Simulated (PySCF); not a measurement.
H8BNSi2, SMILES B[SiH2][SiH2]N (GFN2-xTB optimised geometry):

```
12

B      1.683    -1.165     0.000
Si    -0.251    -1.165     0.000
Si    -0.924     1.066     0.000
N      0.016     1.842     1.225
H      2.300    -1.115     0.996
H      2.297    -1.082    -0.996
H     -0.922    -1.842     1.126
H     -0.914    -1.777    -1.169
H     -2.300     1.345     0.417
H     -0.778     1.698    -1.329
H     -0.199     2.794     1.476
H      1.014     1.707     1.248
```

Computed with PBE0/def2-TZVP in PySCF.

**Question.** What are the frontier orbital energies and the dipole moment?

**Answer.** HOMO-2 -9.03 eV, HOMO-1 -8.17 eV, HOMO -7.31 eV, LUMO -2.64 eV, LUMO+1 0.23 eV; dipole moment 1.28 D.

Meta-Löwdin charges at PBE0/def2-TZVP: B1 -0.20, Si2 0.21, Si3 0.54, N4 -0.74, H5 0.04, H6 0.04, H7 -0.07, H8 -0.07, H9 -0.09, H10 -0.13, H11 0.24, H12 0.23.
